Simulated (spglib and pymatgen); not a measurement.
Simulated powder pattern, Cu Kα1, λ = 1.54056 Å (kinematic, ideal powder, no thermal factors, no anomalous dispersion; the 14 strongest lines at most, above 1 %, up to 2θ = 90°):

```csv
2θ (°),I/Imax (%)
30.24,9.4
33.67,19
33.82,17
35.65,100
37.37,28
38.65,17
38.95,6.2
51.17,12
51.43,7.8
58.10,6.3
65.28,7.5
66.29,16
71.14,6.8
71.28,6.1
```

Q: Pick the candidate that matches the pattern.
A) TmHg, Pm-3m (No. 221), a = b = c = 3.6444 Å, α = β = γ = 90.00°
B) TmCd3, Cmcm (No. 63), a = 7.1014 Å, b = 10.6390 Å, c = 4.8089 Å, α = β = γ = 90.00°
C) TmMg, Pm-3m (No. 221), a = b = c = 3.7470 Å, α = β = γ = 90.00°
D) TmAs, Fm-3m (No. 225), a = b = c = 5.7260 Å, α = β = γ = 90.00°

A: B, TmCd3, Cmcm (No. 63), a = 7.1014 Å, b = 10.6390 Å, c = 4.8089 Å, α = β = γ = 90.00°

Other candidates: TmHg, DFT-relaxed, Materials Project mp-11475; TmAs, DFT-relaxed, Materials Project mp-1101; TmMg, DFT-relaxed, Materials Project mp-1505.

The structure is the DFT-relaxed one (GGA, GGA+U or r2SCAN) of Materials Project entry mp-30502. Worked out with spglib and pymatgen to 0.01 Å.
